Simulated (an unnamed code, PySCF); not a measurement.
Gas-phase reaction in SMILES: c1ccncc1 + 5 C (CH4) + N (NH3) → 2 C=C (C2H4) [ethene] + C=N (CH3N) + 2 CC (C2H6) [ethane] + CN (CH5N)
Geometries: B3LYP-D3(BJ)/def2-TZVP minima from the unnamed code. Frequencies are from the unnamed code or PySCF. Unstable Hartree-Fock reference: c1ccncc1.

Property: bond separation energy (0 K, with B3LYP-D3(BJ) harmonic zero-point energies), in kcal/mol. Valence correlation only, unless marked. Spin-orbit coupling is left out. No relativistic terms. Basis-set limits of correlation are two-point, X^-3; Hartree-Fock from the larger set. The bracket is a focal-point correction in the basis named.

RI-MP2/CBS(cc-pVTZ,cc-pVQZ)+[CCSD(T)-MP2]/cc-pVTZ (unnamed code) gives 68.6 kcal/mol.

Task: Another calculation gave 74.5 kcal/mol. Which level was it?
(A) PBE-QIDH/def2-TZVPD (unnamed code)
(B) TPSSh/def2-TZVPD (PySCF)
(C) wB97X-V/def2-TZVPD (unnamed code)
(D) HF/def2-TZVPD (PySCF)

Result: A, PBE-QIDH/def2-TZVPD (unnamed code). The others give 68.8 (wB97X-V), 71.6 (TPSSh), 63.2 (HF) kcal/mol.
